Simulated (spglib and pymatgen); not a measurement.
Space group Pnma (No. 62); a = 8.000 Å, b = 4.712 Å, c = 6.155 Å, α = β = γ = 90.00°

| atom | site | symmetry | x | y | z |
|---|---|---|---|---|---|
| Eu | 4c | .m. | 0.1797 | 0.2500 | 0.3675 |
| Ag | 4c | .m. | 0.0357 | 0.2500 | 0.8735 |

### Question
List the strongest reflections for Cu Kα radiation (λ = 1.54184 Å).

### Answer
Simulated powder pattern, Cu Kα, λ = 1.54184 Å (kinematic, ideal powder, no thermal factors, no anomalous dispersion; the 30 strongest lines at most, above 1 %, up to 2θ = 90°):

| 2θ (°) | d (Å) | I/Imax (%) | hkl |
|---|---|---|---|
| 18.18 | 4.878 | 11 | (101) |
| 26.30 | 3.389 | 44 | (111) |
| 26.58 | 3.354 | 10 | (201) |
| 29.29 | 3.049 | 83 | (210) |
| 31.14 | 2.872 | 67 | (102) |
| 32.77 | 2.732 | 92 | (211) |
| 36.64 | 2.453 | 100 | (112) |
| 36.73 | 2.447 | 42 | (301) |
| 38.20 | 2.356 | 51 | (020) |
| 41.59 | 2.172 | 13 | (311) |
| 47.82 | 1.902 | 23 | (401) |
| 49.79 | 1.831 | 12 | (113) |
| 50.07 | 1.822 | 35 | (122) |
| 53.85 | 1.702 | 17 | (213) |
| 54.03 | 1.697 | 27 | (321) |
| 56.60 | 1.626 | 15 | (303) |
| 60.13 | 1.539 | 13 | (004) |
| 62.79 | 1.480 | 20 | (421) |
| 63.21 | 1.471 | 11 | (511) |
| 63.65 | 1.462 | 8.8 | (230) |
| 65.13 | 1.432 | 6.6 | (403) |
| 65.64 | 1.422 | 12 | (231) |
| 68.03 | 1.378 | 15 | (132) |
| 68.27 | 1.374 | 14 | (214) |
| 69.10 | 1.359 | 14 | (512) |
| 70.34 | 1.338 | 16 | (323) |
| 73.51 | 1.288 | 14 | (024) |
| 78.09 | 1.224 | 7.9 | (423) |
| 78.47 | 1.219 | 7.3 | (513) |
| 84.96 | 1.142 | 7.0 | (215) |

Structure: Materials Project mp-665747, relaxed with DFT. Worked out with spglib and pymatgen to 0.01 Å.
